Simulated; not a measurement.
```
CELL_PARAMETERS angstrom
      3.40974     0.00000     0.00000
      0.00000     3.40974     0.00000
      0.00000     0.00000     3.40974
ATOMIC_POSITIONS crystal
  Cd 0.00000 0.00000 0.00000
  S  0.50000 0.50000 0.50000
```

Task: Write the same structure as an XYZ file.

Result: 
```xyz
2
Lattice="3.4097 0.0000 0.0000 0.0000 3.4097 0.0000 0.0000 0.0000 3.4097" Properties=species:S:1:pos:R:3 pbc="T T T"
Cd     0.0000     0.0000     0.0000
S      1.7049     1.7049     1.7049
```

Cell and atoms are relaxed ones (PBE, not spin-polarised, no dispersion term). The cell is a decorated prototype, which may or may not be a known phase. (spglib and pymatgen; tolerance 0.01 Å.)
